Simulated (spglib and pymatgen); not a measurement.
A powder of Lu(SiPt)2 is tetragonal.

Simulated powder pattern, Cu Kα, λ = 1.54184 Å (kinematic, ideal powder, no thermal factors, no anomalous dispersion; the 18 strongest lines at most, above 1 %, up to 2θ = 90°):

| 2θ (°) | I/Imax (%) |
|---|---|
| 18.28 | 17 |
| 23.31 | 15 |
| 30.46 | 5.6 |
| 35.17 | 14 |
| 35.76 | 100 |
| 37.04 | 18 |
| 43.62 | 34 |
| 47.67 | 5.9 |
| 48.69 | 9.2 |
| 50.04 | 4.5 |
| 52.00 | 5.4 |
| 57.23 | 7.1 |
| 58.53 | 20 |
| 63.40 | 12 |
| 65.93 | 16 |
| 70.15 | 4.4 |
| 74.97 | 24 |
| 75.76 | 9.5 |

Problem. What lattice and cell parameters give these lines?

Solution. Centring I, a = b = 4.1496 Å, c = 9.7073 Å, α = β = γ = 90.00°. Lines: 18.28° (002), 23.31° (101), 30.46° (110), 35.17° (103), 35.76° (112), 37.04° (004), 43.62° (200), 47.67° (202), 48.69° (114), 50.04° (211), 52.00° (105), 57.23° (213), 58.53° (204), 63.40° (220), 65.93° (116), 70.15° (215), 74.97° (312), 75.76° (224). The structure behind the pattern has space group I4/mmm (No. 139); the lines alone need not fix it.

Structure: Materials Project mp-7109, relaxed with DFT. Analysis: spglib and pymatgen, 0.01 Å.
